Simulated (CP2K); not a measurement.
Band structure of Sr4N3 (P1, 7 atoms in the cell).

```
Sr4N3
1.0
    3.85798     0.00000     0.00000
    1.93822     3.33576     0.00000
   -2.24991    -1.29484    13.07410
Sr N
4 3
Direct
  0.61734   0.62274   0.37751
  0.39313   0.37571   0.62451
  0.87557   0.87517   0.16300
  0.13706   0.14905   0.84356
  0.22359   0.22926   0.24390
  0.76720   0.76692   0.75113
  0.98612   0.98115   0.49639
```

Method of the run: PBEsol, GPW, DZVP-MOLOPT-SR-GTH basis, GTH-PBE potentials (GTH_POTENTIALS) (CP2K).

Settings: CUTOFF = 500 Ry; REL_CUTOFF = 50 Ry; SMEAR/METHOD = GAUSSIAN; SIGMA = 0.1 eV; KPOINTS/SCHEME = MONKHORST-PACK 5 5 2; GAMMA_CENTERED = T; XC_FUNCTIONAL = PBE:PBESOL; Sr/BASIS_SET = DZVP-MOLOPT-SR-GTH-q10; Sr/POTENTIAL = GTH-PBE-q10; N/BASIS_SET = DZVP-MOLOPT-SR-GTH-q5; N/POTENTIAL = GTH-PBE-q5; METHOD = GPW; EPS_DEFAULT = 1e-10; EXTRAPOLATION = USE_GUESS.

The starting cell comes from a database of computed structures (which also holds hypothetical and non-ambient phases and stackings), without a prior relaxation at this level. Its atoms were displaced at random from the sites of space group no. 12. Values carry the incompleteness of an atom-centred basis. The potentials were made for another functional than the one used.

Levels in eV from the Fermi level, bands 24 to 29:
```tsv
point	24	25	26	27	28	29
Γ	-0.61	-0.53	-0.51	-0.29	0.16	0.17
Y	-0.51	-0.32	-0.26	-0.16	0.11	1.17
F	-0.51	-0.32	-0.27	-0.16	0.11	1.17
L	-0.51	-0.30	-0.27	-0.17	0.12	1.15
Z	-0.68	-0.53	-0.51	0.16	0.17	0.22
N	-0.48	-0.37	-0.34	-0.17	0.08	1.24
M	-0.47	-0.37	-0.33	-0.18	0.08	1.26
```

Bands cross the Fermi level along this path, so the cell is metallic at this level.

Higher empty bands are left out: an atom-centred basis made for the valence describes them poorly.
